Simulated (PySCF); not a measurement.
Gas-phase reaction: SnH₄ + SnCl₂ + 2 H ⇌ 2 SnH₃Cl

Energies from PySCF (xtb for GFN2), thermal terms from the rigid-rotor harmonic-oscillator model, ideal gas at 1 bar. † marks an energy on the PBE0/def2-TZVP geometry and frequencies; other levels use their own. MP2 and CCSD(T) freeze the core. Open shells (unrestricted): H (multiplicity 2); the rest are closed-shell singlets. GFN2 has no spin-polarisation term. B3LYP is the form with VWN-RPA correlation. Sn: scalar-relativistic def2 core potential, no spin-orbit coupling. SnH₃Cl: computed as isolated molecules; such fragments, hydroxides, amides, oligomers or adducts are transient or little studied in the gas. MP2 isn't extrapolated to the basis-set limit; its ΔH°(298 K) is -378.6 kJ in def2-SVP and -376.8 kJ in def2-TZVPP. CCSD(T) isn't extrapolated to the basis-set limit; its ΔH°(298 K) is -394.5 kJ in def2-SVP and -409.9 kJ in def2-TZVPP. The harmonic model lacks anharmonicity and excited electronic states, which grow with temperature; levels with a mode under 35 cm⁻¹ are left out. Soft modes under 120 cm⁻¹ make the harmonic entropy rough for SnCl₂.

```tsv
level	ΔE electronic, kJ	ΔH°(298 K), kJ	ΔS°(298 K), J/K	ΔG°(1400 K), kJ
B3LYP/def2-TZVP†	-410	-383	-212	-73
CCSD(T)/def2-SVP†	-422	-394	-212	-84
CCSD(T)/def2-TZVPP†	-437	-410	-212	-100
GFN2-xTB	-360	-343	-208	-45
HF/def2-TZVP†	-346	-318	-212	-8
MP2/def2-TZVPP†	-404	-377	-212	-67
PBE0/def2-QZVP†	-415	-388	-212	-77
PBE0/def2-SVP†	-409	-381	-212	-71
r2SCAN/def2-TZVP†	-421	-394	-212	-83
LDA/def2-TZVP†	-461	-433	-212	-123
ωB97M-V/def2-TZVP†	-433	-406	-212	-96
```
ΔH° is lowest at LDA/def2-TZVP† and highest at HF/def2-TZVP†. No reference value is set beside these.
